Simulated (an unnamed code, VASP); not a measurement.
# Ta2CCl2 (Ta2CCl2 MXene bilayer, AA): VASP beside the unnamed code, part 2 of 2

One calculation is typed for both programs; each brings its own data sets. How far apart do they land? Of the first pair: The structure shown is the start of the unnamed-code relaxation below; VASP solves that cell, so the two are compared at the walk's first step.

VASP 6.6.1 and the unnamed code.

So far: Set-up; the unnamed code: relaxation, PBE with D3(BJ).

**3. VASP: single point, PBE with D3(BJ), start cell, pair 1**

Level of this step: PBE with D3(BJ); plane waves and PAW (Cl, Ta_pv, C) (VASP).

The same cell, functional, mesh and smearing now go to VASP, with its own data sets.

Lines of VASP's logs that name or quote its potential files are left out.

INCAR reads:

```
SYSTEM = Ta2CCl2
PREC = Accurate
ENCUT = 520
EDIFF = 1E-06
NELM = 120
ISMEAR = -1
SIGMA = 0.05
LREAL = .FALSE.
ALGO = Normal
GGA = PE
IVDW = 12
NBANDS = 50
LASPH = .TRUE.
LORBIT = 11
LWAVE = .FALSE.
LCHARG = .FALSE.
ISIF = 2
LDIPOL = .TRUE.
IDIPOL = 3
DIPOL = 0.5 0.5 0.269
LVHAR = .TRUE.
GGA_COMPAT = .FALSE.
NELMDL = -8
KPAR = 2
```

POSCAR reads:

```
Ta2CCl2
1.0
    3.2260800000      0.0000000000      0.0000000000
   -1.6130400000      2.7938670000      0.0000000000
    0.0000000000      0.0000000000     54.1165050000
Cl Ta C
4 4 2
Direct
    0.3333333333      0.6666666667      0.1293505558
    0.6666666667      0.3333333333      0.2407606700
    0.3333333333      0.6666666667      0.2980444875
    0.6666666667      0.3333333333      0.4094546202
    0.6666666667      0.3333333333      0.1615336763
    0.3333333333      0.6666666667      0.2085775495
    0.6666666667      0.3333333333      0.3302276080
    0.3333333333      0.6666666667      0.3772714997
    0.0000000000      0.0000000000      0.1850556129
    0.0000000000      0.0000000000      0.3537495446
```

KPOINTS reads:

```
Automatic mesh
0
Gamma
12 12 1
0 0 0
```

Potentials, in the order of the species: Cl, Ta_pv and C (PBE family, release 64).

Run with:

```console
$ mpirun -np 2 vasp_std
```

Numbers of over 12 decimals in the logs are rounded to 6 here.

The program printed:

```text
[banner, memory and clock lines left out]
running    2 mpi-ranks, on    1 nodes
 distrk:  each k-point on    1 cores,    2 groups
 distr:  one band on    1 cores,    1 groups

 POSCAR found type information on POSCAR ClTaC
 POSCAR found :  3 types and      10 ions
 LDA part: xc-table for (Slater+PW92), standard interpolation
|                                                                             |
|           W    W    AA    RRRRR   N    N  II  N    N   GGGG   !!!           |
|           W    W   A  A   R    R  NN   N  II  NN   N  G    G  !!!           |
|           W    W  A    A  R    R  N N  N  II  N N  N  G       !!!           |
|           W WW W  AAAAAA  RRRRR   N  N N  II  N  N N  G  GGG   !            |
|           WW  WW  A    A  R   R   N   NN  II  N   NN  G    G                |
|           W    W  A    A  R    R  N    N  II  N    N   GGGG   !!!           |
|                                                                             |
|     One of the lattice vectors is very long (>50 A), but AMIN is rather     |
|     large. This can spoil convergence since charge sloshing might occur     |
|     along the long lattice vector. If problems with convergence are         |
|     observed, try to decrease AMIN to a smaller value (e.g. 0.01).          |
|     Note: This warning only applies if the self-consistency cycle is        |
|     used.                                                                   |
|                                                                             |

 POSCAR, INCAR and KPOINTS ok, starting setup
 FFT: planning ... GRIDC
 FFT: planning ... GRID_SOFT
 FFT: planning ... GRID
 WAVECAR not read
 entering main loop
       N       E                     dE             d eps       ncg     rms          rms(c)
DAV:   1     0.684466191816E+03    0.68447E+03   -0.38995E+04  2364   0.132E+03
DAV:   2    -0.152123968657E+02   -0.69968E+03   -0.68148E+03  2496   0.309E+02
DAV:   3    -0.876420815795E+02   -0.72430E+02   -0.70993E+02  2284   0.921E+01
DAV:   4    -0.907685900685E+02   -0.31265E+01   -0.30815E+01  2536   0.199E+01
DAV:   5    -0.908839078426E+02   -0.11532E+00   -0.11481E+00  2472   0.349E+00
DAV:   6    -0.908885591930E+02   -0.46514E-02   -0.46432E-02  2576   0.719E-01
DAV:   7    -0.908888165446E+02   -0.25735E-03   -0.25705E-03  2544   0.153E-01
DAV:   8    -0.908888335457E+02   -0.17001E-04   -0.16986E-04  2400   0.351E-02    0.390E+01
DAV:   9    -0.802335522311E+02    0.10655E+02   -0.59505E+01  2382   0.285E+01    0.173E+01
DAV:  10    -0.804727562669E+02   -0.23920E+00   -0.55091E+00  2288   0.102E+01    0.635E+00
DAV:  11    -0.826509222365E+02   -0.21782E+01   -0.84165E+00  2418   0.144E+01    0.703E+00
DAV:  12    -0.802763949624E+02    0.23745E+01   -0.65959E+00  2550   0.994E+00    0.163E+00
DAV:  13    -0.802629955485E+02    0.13399E-01   -0.56896E-01  2366   0.306E+00    0.965E-01
DAV:  14    -0.802557863660E+02    0.72092E-02   -0.79052E-02  2456   0.112E+00    0.583E-01
[...]
DAV:  23    -0.802555044812E+02   -0.56377E-04   -0.56209E-06  1934   0.896E-03    0.256E-03
DAV:  24    -0.802555391331E+02   -0.34652E-04   -0.12309E-06  1412   0.331E-03    0.164E-03
DAV:  25    -0.802555721468E+02   -0.33014E-04   -0.12641E-06  1434   0.278E-03    0.118E-03
DAV:  26    -0.802555830056E+02   -0.10859E-04   -0.38829E-07  1298   0.197E-03    0.572E-04
DAV:  27    -0.802555935710E+02   -0.10565E-04   -0.54107E-07  1300   0.168E-03    0.259E-04
DAV:  28    -0.802555948867E+02   -0.13156E-05   -0.10172E-07  1192   0.855E-04    0.221E-04
DAV:  29    -0.802555961102E+02   -0.12236E-05   -0.45463E-08  1064   0.599E-04    0.123E-04
DAV:  30    -0.802555965530E+02   -0.44273E-06   -0.13430E-08  1010   0.394E-04
   1 F= -.83636361E+02 E0= -.83608478E+02  d E =-.557653E-01
```

Parts of OUTCAR (step 3):

```text
ion  position               nearest neighbor table
   1  0.333  0.667  0.129-   5 2.55   5 2.55   5 2.55
   2  0.667  0.333  0.241-   6 2.55   6 2.55   6 2.55
   3  0.333  0.667  0.298-   7 2.55   7 2.55   7 2.55
   4  0.667  0.333  0.409-   8 2.55   8 2.55   8 2.55
   5  0.667  0.333  0.162-   9 2.26   9 2.26   9 2.26   1 2.55   1 2.55   1 2.55   6 3.15   6 3.15
                             6 3.15
   6  0.333  0.667  0.209-   9 2.26   9 2.26   9 2.26   2 2.55   2 2.55   2 2.55   5 3.15   5 3.15
                             5 3.15
   7  0.667  0.333  0.330-  10 2.26  10 2.26  10 2.26   3 2.55   3 2.55   3 2.55   8 3.15   8 3.15
                             8 3.15
   8  0.333  0.667  0.377-  10 2.26  10 2.26  10 2.26   4 2.55   4 2.55   4 2.55   7 3.15   7 3.15
                             7 3.15
   9  0.000  0.000  0.185-   6 2.26   5 2.26   6 2.26   5 2.26   5 2.26   6 2.26
  10  0.000  0.000  0.354-   7 2.26   7 2.26   7 2.26   8 2.26   8 2.26   8 2.26

  LATTYP: Found a hexagonal cell.
 ALAT       =     3.2260800000
 C/A-ratio  =    16.7746940559

 Subroutine GETGRP returns: Found 12 space group operations
 (whereof  6 operations were pure point group operations)

The static configuration has the point symmetry C_3v.
 The point group associated with its full space group is D_3d.

 Found     19 irreducible k-points:

   k-points           NKPTS =     19   k-points in BZ     NKDIM =     19   number of bands    NBANDS=     50

   dimension x,y,z NGX =    24 NGY =   24 NGZ =  420
   dimension x,y,z NGXF=    48 NGYF=   48 NGZF=  840

   ENCUT  =  520.0 eV  38.22 Ry    6.18 a.u.   6.00  6.00100.62*2*pi/ulx,y,z

   NELECT =      80.0000    total number of electrons

 k-points in reciprocal lattice and weights: Automatic mesh
   0.00000000  0.00000000  0.00000000       0.007
   0.08333333  0.00000000  0.00000000       0.042
   0.16666667  0.00000000  0.00000000       0.042
   0.25000000  0.00000000  0.00000000       0.042
   0.33333333  0.00000000  0.00000000       0.042
   0.41666667  0.00000000  0.00000000       0.042
   0.50000000  0.00000000  0.00000000       0.021
   0.08333333  0.08333333  0.00000000       0.042
   0.16666667  0.08333333  0.00000000       0.083
[...]
0.33333333  0.25000000  0.00000000       0.083
   0.33333333  0.33333333  0.00000000       0.014

 dipolmoment           0.000000      0.000000     -0.000004 electrons x Angstroem

 average (electrostatic) potential at core
       1 -98.2916       2 -98.3016       3 -98.3015       4 -98.2917       5 -44.0018
       6 -44.0003       7 -44.0003       8 -44.0018       9 -55.4950      10 -55.4949

 E-fermi :   0.3617

 k-point     1 :       0.0000    0.0000    0.0000
  band No.  band energies     occupation
    ...
     38      -1.5302      2.00000
     39      -0.9285      2.00000
     40      -0.9285      2.00000
     41      -0.9235      2.00000
     42      -0.9235      2.00000
     43       1.0615      0.00000
     44       1.0615      0.00000
     45       1.0693      0.00000
     46       1.0693      0.00000
     47       1.0930      0.00000
    ...

 k-point     2 :       0.0833    0.0000    0.0000
  band No.  band energies     occupation
    ...
     38      -1.4693      2.00000
     39      -1.0611      2.00000
     40      -1.0283      2.00000
     41      -0.7449      2.00000
     42      -0.7383      2.00000
     43       0.8258      0.00019
     44       0.8772      0.00007
     45       1.0274      0.00000
     46       1.0402      0.00000
     47       1.0598      0.00000
    ...

 k-point     3 :       0.1667    0.0000    0.0000
  band No.  band energies     occupation
    ...
     38      -1.9127      2.00000
     39      -0.8768      2.00000
     40      -0.7391      2.00000
     41      -0.2650      1.99999
     42      -0.2563      1.99999
     43       0.5814      0.02439
     44       0.7113      0.00184
     45       0.9554      0.00001
     46       1.0164      0.00000
     47       1.1814      0.00000
    ...

 Edisp (eV)   -3.38076

  Total      -3.85492    -3.85492    -9.54011     0.00000    -0.00000     0.00000
  in kB     -12.66238   -12.66237   -31.33672     0.00000    -0.00000     0.00000
  external pressure =      -18.89 kB  Pullay stress =        0.00 kB

  energy-cutoff  :      520.00
  volume of cell :      487.76
      direct lattice vectors                 reciprocal lattice vectors
     3.226080000  0.000000000  0.000000000     0.309973714  0.178963422  0.000000000
    -1.613040000  2.793867000  0.000000000     0.000000000  0.357926845  0.000000000
     0.000000000  0.000000000 54.116505000     0.000000000  0.000000000  0.018478651

 POSITION                                       TOTAL-FORCE (eV/Angst)
 -----------------------------------------------------------------------------------
     -0.00000      1.86258      7.00000        -0.000000     -0.000000     -0.940758
      1.61304      0.93129     13.02913        -0.000000     -0.000000      0.898057
     -0.00000      1.86258     16.12913         0.000000      0.000000     -0.898057
      1.61304      0.93129     22.15825         0.000000     -0.000000      0.940758
      1.61304      0.93129      8.74164         0.000000     -0.000000      4.016149
     -0.00000      1.86258     11.28749        -0.000000     -0.000000     -3.948925
      1.61304      0.93129     17.87076         0.000000     -0.000000      3.948925
     -0.00000      1.86258     20.41661        -0.000000      0.000000     -4.016149
      0.00000      0.00000     10.01456        -0.000000     -0.000000      0.005333
      0.00000      0.00000     19.14369        -0.000000     -0.000000     -0.005333
 -----------------------------------------------------------------------------------
    total drift:                               -0.000000      0.000000     -0.002058

  FREE ENERGIE OF THE ION-ELECTRON SYSTEM (eV)
  ---------------------------------------------------
  free  energy   TOTEN  =       -83.6363608452 eV

  energy  without entropy=      -83.5805955884  energy(sigma->0) =      -83.60847822

 vacuum level on the upper side and lower side of the slab         3.499         3.499

 total charge
# of ion       s       p       d       tot
------------------------------------------
    1        1.605   3.541   0.000   5.146
    2        1.606   3.541   0.000   5.146
    3        1.606   3.541   0.000   5.146
    4        1.605   3.541   0.000   5.146
    5        0.263   6.169   2.398   8.831
    6        0.263   6.169   2.398   8.831
    7        0.263   6.169   2.398   8.831
    8        0.263   6.169   2.398   8.831
    9        0.852   1.522   0.000   2.374
   10        0.852   1.522   0.000   2.374
--------------------------------------------------
tot          9.179  41.885   9.593  60.657

[... 3 further parts left out ...]
```

**4. Comparison**

Known differences besides the potentials themselves: the unnamed code cuts the interaction across the vacuum, VASP repeats the sheet with a dipole correction (LDIPOL); the data sets hold 88 valence electrons in the unnamed code (on its default PAW (the set named soft_2) files) and 80 in VASP; the cutoff is 420 eV in the unnamed code and 520 eV in VASP. Total energies have different zeros and are not compared.

Forces (eV/Å; atoms numbered as in POSCAR):

```
atom       unnamed x, y, z          VASP x, y, z
 Cl1  0.000, 0.000, -0.910  0.000, 0.000, -0.941
 Cl2   0.000, 0.000, 0.867   0.000, 0.000, 0.898
 Cl3  0.000, 0.000, -0.867  0.000, 0.000, -0.898
 Cl4   0.000, 0.000, 0.910   0.000, 0.000, 0.941
 Ta5   0.000, 0.000, 3.980   0.000, 0.000, 4.016
 Ta6  0.000, 0.000, -3.913  0.000, 0.000, -3.949
 Ta7   0.000, 0.000, 3.913   0.000, 0.000, 3.949
 Ta8  0.000, 0.000, -3.980  0.000, 0.000, -4.016
  C9   0.000, 0.000, 0.006   0.000, 0.000, 0.005
 C10  0.000, 0.000, -0.006  0.000, 0.000, -0.005
```

The forces differ by 17 meV/Å r.m.s., which is 1.2 % of the r.m.s. force of 1.493 eV/Å (both taken over all components). Where the cell holds vacuum, a pressure given here is an average over it and none of the material.

**5. The unnamed code: relaxation, PBE with D3(BJ)**

This run makes the geometry at which the two programs are then compared.

The structure compared here is the end of the unnamed-code relaxation.

This is the run of step 2 again, met here at its other cell.

**6. VASP: single point, PBE with D3(BJ), relaxed cell, pair 2**

The same cell, functional, mesh and smearing now go to VASP, with its own data sets.

INCAR is that of step 3.

POSCAR reads:

```
Ta2CCl2
1.0
    3.2851410863      0.0000000000      0.0000000000
   -1.6425705431      2.8450156357      0.0000000000
    0.0000000000      0.0000000000     54.1165050337
Cl Ta C
4 4 2
Direct
    0.3333333333      0.6666666667      0.1350681048
    0.6666666667      0.3333333333      0.2415961492
    0.3333333333      0.6666666667      0.2972090175
    0.6666666667      0.3333333333      0.4037370619
    0.6666666667      0.3333333333      0.1685737020
    0.3333333333      0.6666666667      0.2082408793
    0.6666666667      0.3333333333      0.3305642874
    0.3333333333      0.6666666667      0.3702314647
    0.0000000000      0.0000000000      0.1883871982
    0.0000000000      0.0000000000      0.3504179684
```

KPOINTS is that of step 3.

Run with:

```console
$ mpirun -np 2 vasp_std
```

The program printed:

```text
[banner, memory and clock lines left out]
running    2 mpi-ranks, on    1 nodes
[...]
LDA part: xc-table for (Slater+PW92), standard interpolation
 [... a notice as in an earlier step ...]

 POSCAR, INCAR and KPOINTS ok, starting setup
[...]
entering main loop
       N       E                     dE             d eps       ncg     rms          rms(c)
DAV:   1     0.692490957345E+03    0.69249E+03   -0.38950E+04  2364   0.131E+03
DAV:   2    -0.152558072285E+02   -0.70775E+03   -0.69117E+03  2524   0.307E+02
DAV:   3    -0.896681099711E+02   -0.74412E+02   -0.73276E+02  2262   0.938E+01
DAV:   4    -0.927387488831E+02   -0.30706E+01   -0.30384E+01  2464   0.202E+01
[...]
DAV:  28    -0.819770104023E+02   -0.15019E-05   -0.65795E-08  1206   0.777E-04    0.284E-04
DAV:  29    -0.819770116684E+02   -0.12661E-05   -0.23618E-08  1100   0.569E-04    0.104E-04
DAV:  30    -0.819770121611E+02   -0.49277E-06   -0.10573E-08  1046   0.365E-04
   1 F= -.85368043E+02 E0= -.85359184E+02  d E =-.177184E-01
```

From OUTCAR (step 6):

```text
 Edisp (eV)   -3.39103

  Total       0.20978     0.20978     0.16095     0.00000     0.00000     0.00000
  in kB       0.66453     0.66453     0.50983     0.00000     0.00000     0.00000
  external pressure =        0.61 kB  Pullay stress =        0.00 kB

 POSITION                                       TOTAL-FORCE (eV/Angst)
 -----------------------------------------------------------------------------------
     -0.00000      1.89668      7.30941        -0.000000     -0.000000     -0.012868
      1.64257      0.94834     13.07434         0.000000     -0.000000      0.013434
     -0.00000      1.89668     16.08391        -0.000000      0.000000     -0.013434
      1.64257      0.94834     21.84884         0.000000     -0.000000      0.012868
      1.64257      0.94834      9.12262         0.000000     -0.000000     -0.020487
     -0.00000      1.89668     11.26927         0.000000     -0.000000      0.019778
      1.64257      0.94834     17.88898        -0.000000      0.000000     -0.019778
     -0.00000      1.89668     20.03563        -0.000000      0.000000      0.020487
      0.00000      0.00000     10.19486         0.000000     -0.000000     -0.000140
      0.00000      0.00000     18.96340        -0.000000      0.000000      0.000140
 -----------------------------------------------------------------------------------
    total drift:                                0.000000     -0.000000      0.000404

  FREE ENERGIE OF THE ION-ELECTRON SYSTEM (eV)
  ---------------------------------------------------
  free  energy   TOTEN  =       -85.3680429657 eV

  energy  without entropy=      -85.3503245638  energy(sigma->0) =      -85.35918376

[... 1 part as in an earlier step ...]

[... 2 further parts left out ...]
[key lines of the parts left out:]
E-fermi :  -0.2050
```

**7. Differences**

What differs besides the data sets and the points named for the pairs above, as far as they apply: the data sets hold 88 valence electrons in the unnamed code (on its default PAW (the set named soft_2) files) and 80 in VASP. Total energies have different zeros and are not compared.

The largest component of a force difference here is 21 meV/Å. Where the cell holds vacuum, a pressure given here is an average over it and none of the material.

**8. Outcome**

| Quantity | Value |
| --- | --- |
| r.m.s. force difference (single point, PBE with D3(BJ), start cell, pair 1) | 1.2 % of the r.m.s. force |
| r.m.s. force difference (single point, PBE with D3(BJ), relaxed cell, pair 2) | 8.8 meV/Å |

The r.m.s. force difference is 8.8 meV/Å (single point, PBE with D3(BJ), relaxed cell, pair 2), within the 12 meV/Å picked in this series as the mark of a large difference. The data sets hold unlike numbers of valence electrons (88 in the unnamed code and 80 in VASP), so part of the differences may come from the potentials. Such differences can come from data sets, numerical settings and the points named under the comparisons, not from the functional's error against experiment.

[Lines on the potential files, build, host, timing and source positions are cut from VASP's logs without a mark.]

[Logs are printed without paths, hosts, clocks, repeated set-up lines and the standing remarks that a program may print on its own settings, such as how far it seeks lower states.]

[Hosts, paths, dates, database ids (printed as entryN), source tags and the programs' standing remarks are cut or masked in the printed files.]

[VASP runs that did not converge can be left out without a line of their own.]
